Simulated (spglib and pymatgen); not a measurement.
```cif
data_Bi2BrO4Sm
_chemical_formula_sum 'Sm1 Bi2 Br1 O4'
_space_group_name_H-M_alt 'P4/mmm'
_space_group_IT_number 123
_space_group_name_Hall '-P 4 2'
_cell_length_a 3.95829
_cell_length_b 3.95829
_cell_length_c 9.40433
_cell_angle_alpha 90.000
_cell_angle_beta 90.000
_cell_angle_gamma 90.000
loop_
_atom_site_label
_atom_site_type_symbol
_atom_site_symmetry_multiplicity
_atom_site_Wyckoff_symbol
_atom_site_fract_x
_atom_site_fract_y
_atom_site_fract_z
_atom_site_occupancy
Sm1 Sm 1 a 0.00000 0.00000 0.00000 1
Bi1 Bi 2 h 0.50000 0.50000 0.27009 1
Br1 Br 1 b 0.00000 0.00000 0.50000 1
O1 O 4 i 0.00000 0.50000 0.15272 1
```

Which lines does a powder of this crystal give with Fe Kα radiation (λ = 1.93735 Å)?

Simulated powder pattern, Fe Kα, λ = 1.93735 Å (kinematic, ideal powder, no thermal factors, no anomalous dispersion; the 30 strongest lines at most, above 1 %, up to 2θ = 90°):

| 2θ (°) | d (Å) | I/Imax (%) | hkl |
|---|---|---|---|
| 11.82 | 9.404 | 3.0 | (001) |
| 23.78 | 4.702 | 6.7 | (002) |
| 28.33 | 3.958 | 7.8 | (100) |
| 30.80 | 3.648 | 5.7 | (101) |
| 36.00 | 3.135 | 1.6 | (003) |
| 37.31 | 3.028 | 100 | (102) |
| 40.50 | 2.799 | 34 | (110) |
| 46.43 | 2.457 | 1.0 | (103) |
| 47.50 | 2.405 | 2.8 | (112) |
| 48.66 | 2.351 | 9.1 | (004) |
| 55.29 | 2.088 | 6.8 | (113) |
| 57.27 | 2.021 | 1.4 | (104) |
| 58.61 | 1.979 | 18 | (200) |
| 64.15 | 1.824 | 2.1 | (202) |
| 65.11 | 1.800 | 22 | (114) |
| 66.35 | 1.770 | 1.8 | (210) |
| 67.67 | 1.740 | 1.4 | (211) |
| 69.53 | 1.699 | 4.5 | (105) |
| 70.74 | 1.674 | 1.2 | (203) |
| 71.56 | 1.657 | 33 | (212) |
| 76.70 | 1.561 | 1.2 | (115) |
| 79.55 | 1.514 | 9.9 | (204) |
| 83.32 | 1.457 | 8.2 | (106) |
| 86.47 | 1.414 | 1.1 | (214) |
| 87.60 | 1.399 | 6.4 | (220) |

The structure is the DFT-relaxed one (GGA, GGA+U or r2SCAN) of Materials Project entry mp-550111. By spglib and pymatgen, symprec 0.01 Å.
